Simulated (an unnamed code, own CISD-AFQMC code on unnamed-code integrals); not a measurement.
CHBN, SMILES `[BH-]C#N` (excited singlet) (charge -1, multiplicity 1). This singlet is an excited state, 0.27 eV above the relaxed triplet at the level B3LYP/aug-cc-pVTZ // PBE0-D3(BJ)/def2-TZVPD (unnamed code).

Cartesian coordinates (Å):
```xyz
4

B     -0.7955     0.5885    -0.2550
C      0.5936     0.0113    -0.5421
N      1.6898    -0.3044    -0.8088
H     -1.4878    -0.2954     0.2243
```
Charge -1, spin multiplicity 1.

Frozen-core correlation energies in aug-cc-pVDZ at a geometry from PBE0-D3(BJ)/def2-TZVPD, on an HF energy of -117.52090 Ha (<S^2> = 0.00, restricted and unstable towards unrestricted orbitals). Wave-function levels are from the unnamed code, the walk from an own CISD-AFQMC code on the unnamed code integrals (time step 0.005/Ha, trial state from CCSD amplitudes, largest double 0.07).

| level | correlation energy (mHa) |
|---|---|
| MP2 | -377.0 |
| CCSD | -397.6 |
| CCSD(T) | -417.0 |

### Question
What correlation energy does phaseless AFQMC give, and where does it lie among these levels?

### Answer
-419.5 ± 0.4 mHa (one standard error). AFQMC minus each level: MP2 -42.5 mHa, CCSD -21.9 mHa, CCSD(T) -2.5 mHa.
